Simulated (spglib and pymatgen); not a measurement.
Space group P-62m (No. 189); a = b = 5.747 Å, c = 3.314 Å, α = β = 90.00°, γ = 120.00°

```json
[
 {"atom": "Co", "site": "3f", "symmetry": "m2m", "x": "0.2616", "y": "0.2616", "z": "0.0000"},
 {"atom": "Ni", "site": "3g", "symmetry": "m2m", "x": "0.6049", "y": "0.6049", "z": "0.5000"},
 {"atom": "P", "site": "2c", "symmetry": "-6..", "x": "0.3333", "y": "0.6667", "z": "0.0000"},
 {"atom": "P", "site": "1b", "symmetry": "-62m", "x": "0.0000", "y": "0.0000", "z": "0.5000"}
]
```

How many optical modes are there at Γ, of which symmetry, and which show in IR and Raman spectra?

Point group -6m2, 9 atoms in the primitive cell, 27 modes. Γ = 2A1' + 2A2' + 7E' + A1'' + 4A2'' + 2E''. Acoustic: E' + A2''. IR active: 6E' + 3A2''. Raman active: 2A1' + 6E' + 2E''. Silent: 2A2' + A1''. (Labels as in phonopy's character tables, standard setting.)

The structure is the DFT-relaxed one (GGA, GGA+U or r2SCAN) of Materials Project entry mp-1226037. Analysis: spglib and pymatgen, 0.01 Å.
